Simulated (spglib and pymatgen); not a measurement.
## Cs2In(IO3)6 in P-1

Space group P-1 (No. 2); a = 8.0038 Å, b = 8.0323 Å, c = 8.0666 Å, α = 97.35°, β = 98.48°, γ = 97.92°

```json
[
 {"atom": "Cs", "site": "2i", "symmetry": "1", "x": "0.1693", "y": "0.6581", "z": "0.1549"},
 {"atom": "In", "site": "1f", "symmetry": "-1", "x": "0.5000", "y": "0.0000", "z": "0.5000"},
 {"atom": "I", "site": "2i", "symmetry": "1", "x": "0.2941", "y": "0.1615", "z": "0.8667"},
 {"atom": "I", "site": "2i", "symmetry": "1", "x": "0.6644", "y": "0.3821", "z": "0.3179"},
 {"atom": "I", "site": "2i", "symmetry": "1", "x": "0.1316", "y": "0.1948", "z": "0.3344"},
 {"atom": "O", "site": "2i", "symmetry": "1", "x": "0.4508", "y": "0.1611", "z": "0.7199"},
 {"atom": "O", "site": "2i", "symmetry": "1", "x": "0.0976", "y": "0.0964", "z": "0.7101"},
 {"atom": "O", "site": "2i", "symmetry": "1", "x": "0.6947", "y": "0.6095", "z": "0.0964"},
 {"atom": "O", "site": "2i", "symmetry": "1", "x": "0.6640", "y": "0.2309", "z": "0.4730"},
 {"atom": "O", "site": "2i", "symmetry": "1", "x": "0.6188", "y": "0.2267", "z": "0.1229"},
 {"atom": "O", "site": "2i", "symmetry": "1", "x": "0.1024", "y": "0.5673", "z": "0.6576"},
 {"atom": "O", "site": "2i", "symmetry": "1", "x": "0.2810", "y": "0.0381", "z": "0.3209"},
 {"atom": "O", "site": "2i", "symmetry": "1", "x": "0.0783", "y": "0.1951", "z": "0.1085"},
 {"atom": "O", "site": "2i", "symmetry": "1", "x": "0.2959", "y": "0.3874", "z": "0.3959"}
]
```

### Question
How many optical modes are there at Γ, of which symmetry, and which show in IR and Raman spectra?

### Answer
Point group -1, 27 atoms in the primitive cell, 81 modes. Γ = 39Ag + 42Au. Acoustic: 3Au. IR active: 39Au. Raman active: 39Ag. Silent: none. (Labels as in phonopy's character tables, standard setting.)

### Question
Can this crystal be polar, piezoelectric or chiral, and how many independent tensor components has it?

### Answer
| Item | Result |
|---|---|
| Point group | -1 |
| Centre of inversion | yes |
| Chiral (Sohncke) group | no |
| Spontaneous polarisation | forbidden |
| Dielectric tensor | 6 independent; non-zero ε11, ε22, ε33, ε23, ε13, ε12 |
| Piezoelectric tensor | all zero |
| Elastic tensor | 21 independent; non-zero C11, C12, C13, C14, C15, C16, C22, C23, C24, C25, C26, C33, C34, C35, C36, C44, C45, C46, C55, C56, C66 |

(Cartesian frame: a along x, b in the xy plane; Voigt indices.)

Structure: Materials Project mp-1194101, relaxed with DFT. (spglib and pymatgen; tolerance 0.01 Å.)
